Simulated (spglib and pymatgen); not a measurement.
```cif
data_Ce4
_chemical_formula_sum 'Ce4'
_space_group_name_H-M_alt 'Cmcm'
_space_group_IT_number 63
_space_group_name_Hall '-C 2c 2'
_cell_length_a 3.15023
_cell_length_b 6.17259
_cell_length_c 5.22098
_cell_angle_alpha 90.000
_cell_angle_beta 90.000
_cell_angle_gamma 90.000
loop_
_space_group_symop_operation_xyz
  'x, y, z'
  '-x, -y, -z'
  '-x, -y, z+1/2'
  'x, y, -z+1/2'
  'x, -y, -z'
  '-x, y, z'
  '-x, y, -z+1/2'
  'x, -y, z+1/2'
  'x+1/2, y+1/2, z'
  '-x+1/2, -y+1/2, -z'
  '-x+1/2, -y+1/2, z+1/2'
  'x+1/2, y+1/2, -z+1/2'
  'x+1/2, -y+1/2, -z'
  '-x+1/2, y+1/2, z'
  '-x+1/2, y+1/2, -z+1/2'
  'x+1/2, -y+1/2, z+1/2'
loop_
_atom_site_label
_atom_site_type_symbol
_atom_site_symmetry_multiplicity
_atom_site_Wyckoff_symbol
_atom_site_fract_x
_atom_site_fract_y
_atom_site_fract_z
_atom_site_occupancy
Ce1 Ce 4 c 0.00000 0.09685 0.25000 1
```

Problem. Which lines does a powder of this crystal give with neutron radiation (λ = 1.5401 Å)?

Solution. Simulated powder pattern, neutron, λ = 1.5401 Å (kinematic, ideal powder, no thermal factors, coherent scattering alone; the 30 strongest lines at most, above 1 %, up to 2θ = 90°):

```tsv
2θ (°)	d (Å)	I/Imax (%)	hkl
28.90	3.086	9.1	(020)
31.86	2.806	85	(110)
33.70	2.657	100	(021)
34.31	2.610	55	(002)
36.31	2.472	65	(111)
45.46	1.993	8.0	(022)
47.52	1.911	83	(112)
53.10	1.723	3.2	(130)
56.16	1.636	88	(131)
58.53	1.575	22	(200)
59.87	1.543	12	(040)
61.06	1.516	36	(023)
62.71	1.480	17	(041)
62.75	1.479	26	(113)
64.77	1.438	4.8	(132)
66.58	1.403	4.4	(220)
69.27	1.355	61	(221)
69.64	1.349	34	(202)
70.86	1.328	19	(042)
72.31	1.305	16	(004)
77.09	1.236	7.2	(222)
77.95	1.224	56	(133)
79.67	1.202	3.5	(024)
81.18	1.183	38	(114)
83.66	1.155	12	(043)
84.13	1.149	27	(150)
88.63	1.102	15	(240)
89.66	1.092	46	(223)
```

Structure: Materials Project mp-64, relaxed with DFT. Worked out with spglib and pymatgen to 0.01 Å.
